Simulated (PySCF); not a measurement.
Gas-phase reaction: 2 SiH2Br2 + H ⇌ 2 Br2 + Si2H5

Method: PySCF energies plus ideal-gas RRHO corrections (1 bar). † marks an energy on the PBE0/def2-TZVP geometry and frequencies; other levels use their own. MP2 and CCSD(T) freeze the core. Open shells (unrestricted): H (multiplicity 2), Si2H5 (multiplicity 2); the rest are closed-shell singlets. B3LYP is the form with VWN-RPA correlation. Br: all electrons, no relativistic terms. Si2H5: computed as isolated molecules; such fragments, hydroxides, amides, oligomers or adducts are transient or little studied in the gas. MP2 isn't extrapolated to the basis-set limit. CCSD(T) isn't extrapolated to the basis-set limit.

| level | ΔH°(298 K), kJ |
|---|---|
| B3LYP/def2-TZVP† | (withheld) |
| CCSD(T)/def2-TZVPP† | 462 |
| M06-2X/def2-TZVP† | (withheld) |
| MP2/def2-TZVPP† | (withheld) |
| PBE0/def2-SVP† | (withheld) |
| PBE0/def2-TZVP | 446 |
| LDA/def2-TZVP† | 438 |
| ωB97X-V/def2-TZVP† | 465 |

Q: Some entries are withheld; supply them.

A: 
- B3LYP/def2-TZVP†, ΔH°(298 K), kJ: 413
- M06-2X/def2-TZVP†, ΔH°(298 K), kJ: 468
- MP2/def2-TZVPP†, ΔH°(298 K), kJ: 520
- PBE0/def2-SVP†, ΔH°(298 K), kJ: 443
